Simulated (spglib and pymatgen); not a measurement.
```cif
data_As4Ru4Sr2
_chemical_formula_sum 'Sr2 As4 Ru4'
_space_group_name_H-M_alt 'I4/mmm'
_space_group_IT_number 139
_space_group_name_Hall '-I 4 2'
_cell_length_a 4.17481
_cell_length_b 4.17481
_cell_length_c 11.40096
_cell_angle_alpha 90.000
_cell_angle_beta 90.000
_cell_angle_gamma 90.000
loop_
_atom_site_label
_atom_site_type_symbol
_atom_site_symmetry_multiplicity
_atom_site_Wyckoff_symbol
_atom_site_fract_x
_atom_site_fract_y
_atom_site_fract_z
_atom_site_occupancy
Sr1 Sr 2 a 0.00000 0.00000 0.00000 1
As1 As 4 e 0.00000 0.00000 0.35678 1
Ru1 Ru 4 d 0.00000 0.50000 0.25000 1
```

Describe the stacking of atomic layers parallel to (001) and the surface mesh of an ideal cut.

Surface mesh 4.175 Å × 4.175 Å, angle 90.0°, area 17.43 Å². The stacking repeats (up to a lateral shift) every 5.700 Å. Layers (atoms within 0.1 Å grouped), per mesh:

```csv
layer,height (Å),atoms,gap to next (Å)
1,0.00,As,1.22
2,1.22,Ru2,1.22
3,2.43,As,1.63
4,4.07,Sr,1.63
```

Structure: Materials Project mp-4404, relaxed with DFT. Worked out with spglib and pymatgen to 0.01 Å.
